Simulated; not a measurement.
Input for the program: R-r2SCAN/def2-TZVPP on C2H2Cl2 (SMILES C=C(Cl)Cl).

Input for the program:
```yaml
crystal:
  periodic: [false, false, false]
  atoms:
    - {symbol: C, position_ang: [-0.58911291, -0.23090488, 0.47658683]}
    - {symbol: C, position_ang: [0.39428899, 0.15454687, -0.31898128]}
    - {symbol: Cl, position_ang: [1.03401311, -0.84923655, -1.57657626]}
    - {symbol: Cl, position_ang: [1.15234935, 1.70620545, -0.19219694]}
    - {symbol: H, position_ang: [-0.95789235, 0.42763481, 1.24869718]}
    - {symbol: H, position_ang: [-1.03364619, -1.20824571, 0.36247046]}
basis:
  gaussian:
    orbitals: def2-TZVPP
hamiltonian:
  xc: {name: r2SCAN}
scf: {lower_state_search: off}
```

The head of its log:

```
WARN dft: RAYON_NUM_THREADS=6 ignored (pool sized by the plan → 6); use --threads N
Functional definition: r2SCAN
these checks for a lower state are left out or cut short: stability, starts, cluster_reference, orbital_swaps, neighbouring_geometries, increment
integrals: 0.09 GiB planned
1066 factors; their error is unknown
mean field: 0.68 GiB planned
mean field evaluation 1: about -27140.6347 eV, gradient 6.2e1 eV
mean field evaluation 2: about -27121.7993 eV, gradient 9.7e1 eV
```

Question: Predict the final total energy.

Answer: -997.7352 hartree.
